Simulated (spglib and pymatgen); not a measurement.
Space group R-3m, hexagonal axes (No. 166); a = b = 3.767 Å, c = 18.773 Å, α = β = 90.00°, γ = 120.00°

```
atom  site  symmetry       x       y       z
----  ----  --------  ------  ------  ------
Ho      6c        3m  0.0000  0.0000  0.2586
O       6c        3m  0.0000  0.0000  0.3787
F       6c        3m  0.0000  0.0000  0.1304
```

All Ho atoms are moved by 0.15 Å along [001], the rest is kept.

Q: Give the symmetry of the changed crystal and its independent sites.

A: Trigonal, point group 3m (order 6, from 12), Pearson symbol hR6. (No energy is implied.) Sites in one of the equivalent settings:

Space group R3m, hexagonal axes (No. 160); a = b = 3.767 Å, c = 18.773 Å, α = β = 90.00°, γ = 120.00°

```tsv
atom	site	symmetry	x	y	z
Ho	3a	3m	0.0000	0.0000	0.2666
Ho	3a	3m	0.0000	0.0000	0.7494
O	3a	3m	0.0000	0.0000	0.3787
O	3a	3m	0.0000	0.0000	0.6213
F	3a	3m	0.0000	0.0000	0.1304
F	3a	3m	0.0000	0.0000	0.8696
```

Coordinates from mp-1072114 of the Materials Project (computed, not measured). Analysis: spglib and pymatgen, 0.01 Å.
